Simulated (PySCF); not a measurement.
Gas-phase reaction: SnBr4 + 6 H + Cl2 ⇌ SnH2Cl2 + 4 HBr

Energies from PySCF, thermal terms from the rigid-rotor harmonic-oscillator model, ideal gas at 1 bar. † marks an energy on the PBE0/def2-TZVP geometry and frequencies. MP2 freezes the core. Open shells (unrestricted): H (multiplicity 2); the rest are closed-shell singlets. Sn: scalar-relativistic def2 core potential, no spin-orbit coupling. Br: all electrons, no relativistic terms. SnH2Cl2: computed as isolated molecules; such fragments, hydroxides, amides, oligomers or adducts are transient or little studied in the gas. MP2 isn't extrapolated to the basis-set limit; its ΔH°(298 K) is -1205.6 kJ in def2-SVP and -1235.4 kJ in def2-TZVPP. The harmonic model lacks anharmonicity and excited electronic states, which grow with temperature; levels with a mode under 35 cm⁻¹ are left out. Soft modes under 120 cm⁻¹ make the harmonic entropy rough for SnBr4, SnH2Cl2.

ΔH° and ΔS° at 298 K: M06-2X/def2-TZVP† -1249 kJ, -216 J/K; MP2/def2-SVP† -1206 kJ, -216 J/K; PBE/def2-TZVP† -1239 kJ, -216 J/K; LDA/def2-TZVP† -1364 kJ, -216 J/K; ωB97M-V/def2-TZVP† -1295 kJ, -216 J/K.

With the heat capacities included, give log10 K (1 bar) at 800, 1200, 1400, 1600, 2500 K from M06-2X/def2-TZVP†, MP2/def2-SVP†, PBE/def2-TZVP†, LDA/def2-TZVP†, ωB97M-V/def2-TZVP†.


```
T (K)  M06-2X/def2-TZVP†  MP2/def2-SVP†  PBE/def2-TZVP†  LDA/def2-TZVP†  ωB97M-V/def2-TZVP†
-----  -----------------  -------------  --------------  --------------  ------------------
800                 69.0           66.2            68.3            76.5                72.0
1200                40.9           39.1            40.5            46.0                42.9
1400                32.8           31.2            32.5            37.2                34.6
1600                26.7           25.3            26.4            30.5                28.3
2500                11.2           10.3            11.0            13.6                12.2
```
